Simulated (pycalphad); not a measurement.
CALPHAD calculation (pycalphad, COST 507 light-alloy database (1999)), 1 atm. The database dates from 1999; later assessments differ in places, in temperatures and in the compounds included. Amounts are mole fractions of atoms.

Give the equilibrium state of Sn-64.6Zn (at.%) at 350 K.


```
T = 350.00 K, P = 101325 Pa, N = 1 mol of atoms
G = -15868 J/mol, H = 1370 J/mol, S = 49.25 J/(mol K)  (SER reference)
chemical potentials (J/mol): Sn -18036, Zn -14680
phase             fraction      x(Sn)      x(Zn)
HCP_ZN              0.6451   1.73e-05     1.0000
BCT_A5              0.3549     0.9975     0.0025
```

Give the equilibrium state of Sn-64.6Zn (at.%) at 475 K.


```
T = 475.00 K, P = 101325 Pa, N = 1 mol of atoms
G = -22594 J/mol, H = 8274 J/mol, S = 64.99 J/(mol K)  (SER reference)
chemical potentials (J/mol): Sn -25641, Zn -20924
phase             fraction      x(Sn)      x(Zn)
HCP_ZN              0.5886     0.0005     0.9995
LIQUID              0.4114     0.8599     0.1401
```

HCP_ZN is hcp (Zn); BCT_A5 is bct (Sn).
